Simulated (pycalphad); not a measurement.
CALPHAD calculation (pycalphad, COST 507 light-alloy database (1999)), 1 atm. The data set is of 1999 and partly superseded.

Molar enthalpy of Al-12.01Cu (wt.%) in equilibrium (SER reference):

| T (°C) | H (kJ/mol) | phases |
|---|---|---|
| 1777 | 61.93 | LIQUID |
| 1677 | 58.81 | LIQUID |
| 1577 | 55.68 | LIQUID |
| 1477 | 52.55 | LIQUID |
| 1377 | 49.43 | LIQUID |
| 1277 | 46.30 | LIQUID |
| 1177 | 43.17 | LIQUID |
| 1077 | 40.05 | LIQUID |
| 977 | 36.92 | LIQUID |
| 877 | 33.80 | LIQUID |
| 777 | 30.69 | LIQUID |
| 727 | 29.13 | LIQUID |
| 677 | 27.58 | LIQUID |
| 577 | 17.28 | FCC_A1 + LIQUID |
| 527 | 11.84 | FCC_A1 + ALCU_THETA |
| 477 | 10.10 | FCC_A1 + ALCU_THETA |
| 377 | 6.92 | FCC_A1 + ALCU_THETA |
| 277 | 4.00 | FCC_A1 + ALCU_THETA |

Cooling from 677 °C to 527 °C, across the freezing range, releases 15.7 kJ/mol, or 543 J/g. The slope is 31 J/(mol K) in the liquid and 35 J/(mol K) just below the solidus, where it includes any heat of precipitation. Liquidus 628 °C, solidus 548 °C. Changes were sought between steps of 50 K, so a narrower field can be missed.

Database names, with the compositions (at.%) that they take in these runs: ALCU_THETA: Al 67 Cu 32. FCC_A1 is fcc.
